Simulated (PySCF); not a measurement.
H4Si2, SMILES [SiH2]=[SiH2] (connectivity only; charge and spin as stated), charge +1, multiplicity 2.

The structure is a stationary point at TPSSh-D3(BJ)/def2-TZVP. The spin state was assumed, not searched.

Calculation: SMD-M06-2X/def2-SVP in PySCF.

Solvation free energies are E(SMD) − E(gas) at the gas-phase geometry, for 1 M in both phases.

```json
[
 {"solvent": "water", "ΔG(solv) (kcal/mol)": "-55.7", "its non-electrostatic (CDS) part": "2.1"},
 {"solvent": "N,N-dimethylformamide", "ΔG(solv) (kcal/mol)": "-57.0", "its non-electrostatic (CDS) part": "0.1"},
 {"solvent": "acetone", "ΔG(solv) (kcal/mol)": "-56.3", "its non-electrostatic (CDS) part": "-0.5"}
]
```
